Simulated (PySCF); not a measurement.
Gas-phase reaction: H3SiOCH3 + 3 SiH + CH2OH → 2 CH3SiH + 2 H2SiO

Method: PySCF energies (xtb for GFN2) plus ideal-gas RRHO corrections (1 bar). † marks an energy on the PBE0/def2-TZVP geometry and frequencies; other levels use their own. 6-31G* has spherical d functions here. Open shells (unrestricted): SiH (multiplicity 2, electronic degeneracy 4), CH2OH (multiplicity 2); the rest are closed-shell singlets. GFN2 has no spin-polarisation term. Spin-orbit splitting is ignored; it lowers the true energy and changes the entropy of SiH. No R ln 2 is added for the mirror-image form of CH2OH. CH3SiH, H2SiO: computed as isolated molecules; such fragments, hydroxides, amides, oligomers or adducts are transient or little studied in the gas. The harmonic model lacks anharmonicity and excited electronic states, which grow with temperature; levels with a mode under 35 cm⁻¹ are left out. Internal rotation in H3SiOCH3, CH2OH, CH3SiH is treated as a harmonic vibration of one conformer, which makes the entropy rough.

ΔH° and ΔS° at 298 K: GFN2-xTB -992 kJ, -147 J/K; HF/6-31G* -335 kJ, -147 J/K; M06-2X/def2-TZVP† -603 kJ, -142 J/K; PBE0/def2-SVP† -526 kJ, -142 J/K; r2SCAN/def2-TZVP† -608 kJ, -142 J/K.

Question: With the heat capacities included, give log10 K (1 bar) at 500, 800, 1000, 1800, 2500 K from GFN2-xTB, HF/6-31G*, M06-2X/def2-TZVP†, PBE0/def2-SVP†, r2SCAN/def2-TZVP†.

Answer: 
```json
[
 {"T (K)": "500", "GFN2-xTB": "95.9", "HF/6-31G*": "27.3", "M06-2X/def2-TZVP†": "55.5", "PBE0/def2-SVP†": "47.5", "r2SCAN/def2-TZVP†": "56.1"},
 {"T (K)": "800", "GFN2-xTB": "56.9", "HF/6-31G*": "14.1", "M06-2X/def2-TZVP†": "31.9", "PBE0/def2-SVP†": "26.9", "r2SCAN/def2-TZVP†": "32.2"},
 {"T (K)": "1000", "GFN2-xTB": "43.8", "HF/6-31G*": "9.7", "M06-2X/def2-TZVP†": "24.0", "PBE0/def2-SVP†": "20.0", "r2SCAN/def2-TZVP†": "24.3"},
 {"T (K)": "1800", "GFN2-xTB": "20.7", "HF/6-31G*": "1.9", "M06-2X/def2-TZVP†": "10.1", "PBE0/def2-SVP†": "7.9", "r2SCAN/def2-TZVP†": "10.2"},
 {"T (K)": "2500", "GFN2-xTB": "12.6", "HF/6-31G*": "-0.7", "M06-2X/def2-TZVP†": "5.2", "PBE0/def2-SVP†": "3.6", "r2SCAN/def2-TZVP†": "5.3"}
]
```
